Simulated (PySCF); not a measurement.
Gas-phase reaction: GeF3 + C2F5 = GeF2 + 2 CF3

Method: PySCF energies plus ideal-gas RRHO corrections (1 bar). † marks an energy on the PBE0/def2-TZVP geometry and frequencies; other levels use their own. CCSD(T) freezes the core. 6-31G* has spherical d functions here. Open shells (unrestricted): GeF3 (multiplicity 2), C2F5 (multiplicity 2), CF3 (multiplicity 2); the rest are closed-shell singlets. B3LYP is the form with VWN-RPA correlation. Ge: all electrons, no relativistic terms. GeF3, C2F5: computed as isolated molecules; such fragments, hydroxides, amides, oligomers or adducts are transient or little studied in the gas. CCSD(T) isn't extrapolated to the basis-set limit. The harmonic model lacks anharmonicity and excited electronic states, which grow with temperature; levels with a mode under 35 cm⁻¹ are left out. Internal rotation in C2F5 is treated as a harmonic vibration of one conformer, which makes the entropy rough.

ΔH° and ΔS° at 298 K: B3LYP/6-31G* 153 kJ, 157 J/K; CCSD(T)/def2-SVP† 170 kJ, 160 J/K; M06-2X/def2-TZVP† 203 kJ, 160 J/K; PBE0/def2-SVP† 167 kJ, 160 J/K; PBE0/def2-TZVP 169 kJ, 160 J/K.

**Question.** With the heat capacities included, give log10 K (1 bar) at 500, 600, 1000, 1800, 2500 K from B3LYP/6-31G*, CCSD(T)/def2-SVP†, M06-2X/def2-TZVP†, PBE0/def2-SVP†, PBE0/def2-TZVP.

**Answer.** 
```
T (K)  B3LYP/6-31G*  CCSD(T)/def2-SVP†  M06-2X/def2-TZVP†  PBE0/def2-SVP†  PBE0/def2-TZVP
-----  ------------  -----------------  -----------------  --------------  --------------
500            -7.9               -9.5              -13.0            -9.2            -9.4
600            -5.3               -6.6               -9.5            -6.3            -6.5
1000           -0.2               -0.9               -2.7            -0.8            -0.9
1800            3.0                2.7                1.7             2.7             2.7
2500            4.0                3.8                3.1             3.9             3.8
```
